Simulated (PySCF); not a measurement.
Here is a job for PySCF.
```python
from pyscf import gto, scf

mol = gto.M(
    atom='''
Cl   -0.513958   -1.755256    0.004180
Ge    0.512882    0.027974   -0.003713
Cl   -0.537273    1.810631   -0.027175
H     2.019883   -0.018151   -0.029357
''',
    basis='6-31g',
    charge=1,
    spin=0,
    verbose=3,
)

mf = scf.RHF(mol)
mf.kernel()
g = mf.nuc_grad_method()
grad = g.kernel()
```

### Question
What is the computed number of basis functions (HF/6-31G, gradient run with PySCF)?

### Answer
55

### Question
What is the computed HOMO-LUMO gap (HF/6-31G, gradient)?

### Answer
12.51 eV

### Question
Estimate the HOMO energy that HF/6-31G, gradient returns for this input.

### Answer
-19.13 eV

### Question
Estimate the total energy that HF/6-31G, gradient returns for this input.

### Answer
-2994.252347 Ha

### Question
Roughly what does it cost on one core?

### Answer
around 12 core-seconds (rough).
